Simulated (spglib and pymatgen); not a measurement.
KCrF$_{3}$: a form to analyse

Space group I4/mcm (No. 140); a = b = 5.999 Å, c = 8.048 Å, α = β = γ = 90.00°

| atom | site | symmetry | x | y | z |
|---|---|---|---|---|---|
| K | 4a | 422 | 0.0000 | 0.0000 | 0.2500 |
| Cr | 4d | m.mm | 0.0000 | 0.5000 | 0.0000 |
| F | 8h | m.2m | 0.2672 | 0.2328 | 0.0000 |
| F | 4b | -42m | 0.0000 | 0.5000 | 0.2500 |

### Question
List the spots of the zero-order Laue zone for the beam along [001].

### Answer
one of each Friedel pair, out to 0.71 1/Å (kinematic intensities, thin crystal, no double diffraction; above 0.5 % of the strongest):

```
hkl     g (1/Å)  d (Å)  I (%)
------  -------  -----  -----
110       0.236  4.242    3.4
1 -1 0    0.236  4.242    3.4
200       0.333  3.000     44
020       0.333  3.000     44
220       0.471  2.121    100
2 -2 0    0.471  2.121    100
310       0.527  1.897    2.1
3 -1 0    0.527  1.897    2.1
130       0.527  1.897    2.1
1 -3 0    0.527  1.897    2.1
400       0.667  1.500     52
040       0.667  1.500     52
330       0.707  1.414    2.1
3 -3 0    0.707  1.414    2.1
```

Coordinates from mp-1180767 of the Materials Project (computed, not measured). Analysis: spglib and pymatgen, 0.01 Å.
